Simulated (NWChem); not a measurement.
System meant: C2H6SZn; SMILES C[S][Zn][CH3]

Input file for NWChem:

```
start job
memory heap 200 mb stack 900 mb global 1100 mb
geometry units angstroms noautoz
  Zn     0.066264    -0.696774     0.004048
  C     -0.361033    -2.589426     0.005587
  H      0.372731    -3.158805    -0.586743
  H     -1.356355    -2.770139    -0.430627
  H     -0.360896    -2.998027     1.028333
  S      0.584688     1.429596     0.001940
  C     -1.076893     2.195300    -0.000431
  H     -1.652162     1.944639    -0.903278
  H     -0.924337     3.283859     0.010000
  H     -1.662780     1.929266     0.891106
end
basis spherical
  * library def2-svp
end
dft
  xc b3lyp
  iterations 4
  mulliken
end
task dft energy
```

End of the output:

```
    Atom       Charge   Shell Charges
 -----------   ------   -------------------------------------------------------
    1 Zn  30    29.49   2.00  2.00  1.96  0.70  0.23  5.99  5.91  0.76  7.74  2.20  0.00
    2 C    6     6.36   1.96  0.60  0.36  1.87  1.53  0.04
    3 H    1     0.98   0.63  0.28  0.07
    4 H    1     0.98   0.63  0.28  0.07
    5 H    1     0.98   0.63  0.28  0.07
    6 S   16    16.11   2.00  1.95  0.99  0.70  5.81  1.92  2.67  0.06
    7 C    6     6.17   1.96  0.60  0.34  1.85  1.34  0.07
    8 H    1     0.98   0.65  0.27  0.07
    9 H    1     0.97   0.64  0.26  0.07
   10 H    1     0.98   0.65  0.27  0.07

 center of mass
 --------------
 x =   0.08545756 y =  -0.01610499 z =   0.00009843

 moments of inertia (a.u.)
 ------------------
        1010.433726131807           0.000000000000          -0.000000000000
           0.000000000000         137.253403030114          -0.000000000000
          -0.000000000000          -0.000000000000        1124.673449696776

     Multipole analysis of the density
     ---------------------------------

     L   x y z        total         alpha         beta         nuclear
     -   - - -        -----         -----         ----         -------
     0   0 0 0     -0.000000    -32.000000    -32.000000     64.000000

     1   1 0 0     -0.552649     -0.276324     -0.276324     -0.000000
     1   0 1 0     -0.383707     -0.191853     -0.191853     -0.000000
     1   0 0 1     -0.001493     -0.000747     -0.000747      0.000000

     2   2 0 0    -30.186037    -53.818152    -53.818152     77.450266
     2   1 1 0     -3.143704      3.651971      3.651971    -10.447645
     2   1 0 1     -0.002026     -0.001828     -0.001828      0.001629
     2   0 2 0    -32.754623   -304.291788   -304.291788    575.828952
     2   0 1 1      0.010528     -0.008630     -0.008630      0.027788
     2   0 0 2    -30.710300    -21.063897    -21.063897     11.417493

 ------------------------------------------------------------------------
 dft energy failed                                                                                  0
 ------------------------------------------------------------------------
 ------------------------------------------------------------------------
  current input line :
    23: task dft energy
 ------------------------------------------------------------------------
 ------------------------------------------------------------------------
 This type of error is most commonly associated with calculations not reaching convergence criteria
 ------------------------------------------------------------------------
 For more information see the NWChem manual at https://nwchemgit.github.io

0:dft energy failed:Received an Error in Communication
```

Task: What is wrong, and how is it mended?

Result: The run did not converge; its last values are not results. Cause: the SCF was allowed too few iterations. This input runs:
```
start job
memory heap 200 mb stack 900 mb global 1100 mb
geometry units angstroms noautoz
  Zn     0.066264    -0.696774     0.004048
  C     -0.361033    -2.589426     0.005587
  H      0.372731    -3.158805    -0.586743
  H     -1.356355    -2.770139    -0.430627
  H     -0.360896    -2.998027     1.028333
  S      0.584688     1.429596     0.001940
  C     -1.076893     2.195300    -0.000431
  H     -1.652162     1.944639    -0.903278
  H     -0.924337     3.283859     0.010000
  H     -1.662780     1.929266     0.891106
end
basis spherical
  * library def2-svp
end
dft
  xc b3lyp
  iterations 150
  mulliken
end
task dft energy
```
It converges to -2257.05981 Ha (B3LYP/def2-SVP).
